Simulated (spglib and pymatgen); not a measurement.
```cif
data_Al40Ce4Fe8
_chemical_formula_sum 'Ce4 Al40 Fe8'
_space_group_name_H-M_alt 'Cmcm'
_space_group_IT_number 63
_space_group_name_Hall '-C 2c 2'
_cell_length_a 8.86909
_cell_length_b 10.14787
_cell_length_c 8.92306
_cell_angle_alpha 90.000
_cell_angle_beta 90.000
_cell_angle_gamma 90.000
loop_
_space_group_symop_operation_xyz
  'x, y, z'
  '-x, -y, -z'
  '-x, -y, z+1/2'
  'x, y, -z+1/2'
  'x, -y, -z'
  '-x, y, z'
  '-x, y, -z+1/2'
  'x, -y, z+1/2'
  'x+1/2, y+1/2, z'
  '-x+1/2, -y+1/2, -z'
  '-x+1/2, -y+1/2, z+1/2'
  'x+1/2, y+1/2, -z+1/2'
  'x+1/2, -y+1/2, -z'
  '-x+1/2, y+1/2, z'
  '-x+1/2, y+1/2, -z+1/2'
  'x+1/2, -y+1/2, z+1/2'
loop_
_atom_site_label
_atom_site_type_symbol
_atom_site_symmetry_multiplicity
_atom_site_Wyckoff_symbol
_atom_site_fract_x
_atom_site_fract_y
_atom_site_fract_z
_atom_site_occupancy
Ce1 Ce 4 c 0.00000 0.12318 0.25000 1
Al1 Al 8 g 0.22926 0.36066 0.25000 1
Al2 Al 8 g 0.35041 0.12884 0.25000 1
Al3 Al 8 f 0.00000 0.16176 0.59850 1
Al4 Al 8 f 0.00000 0.37586 0.05106 1
Al5 Al 8 e 0.22839 0.00000 0.00000 1
Fe1 Fe 8 d 0.25000 0.25000 0.00000 1
```

Q: Which lines does a powder of this crystal give with Cu Kα1 radiation (λ = 1.54056 Å)?

A: Simulated powder pattern, Cu Kα1, λ = 1.54056 Å (kinematic, ideal powder, no thermal factors, no anomalous dispersion; the 30 strongest lines at most, above 1 %, up to 2θ = 90°):

```tsv
2θ (°)	I/Imax (%)	hkl
13.25	50	(110)
16.57	52	(111)
17.46	31	(020)
20.12	36	(021)
23.97	42	(112)
28.35	60	(202)
28.52	60	(221)
29.97	28	(131)
31.49	19	(310)
32.94	21	(113)
33.09	27	(311)
34.94	58	(023)
37.52	65	(312)
40.40	56	(004)
40.49	26	(330)
40.59	100	(223)
40.66	61	(400)
40.89	92	(042)
40.95	76	(240)
41.79	24	(331)
44.06	19	(313)
45.50	21	(332)
45.92	23	(242)
58.66	18	(404)
58.88	25	(244)
59.03	28	(442)
73.79	25	(046)
73.94	23	(623)
74.18	17	(640)
87.84	18	(446)
```

The structure is the DFT-relaxed one (GGA, GGA+U or r2SCAN) of Materials Project entry mp-1193938. By spglib and pymatgen, symprec 0.01 Å.
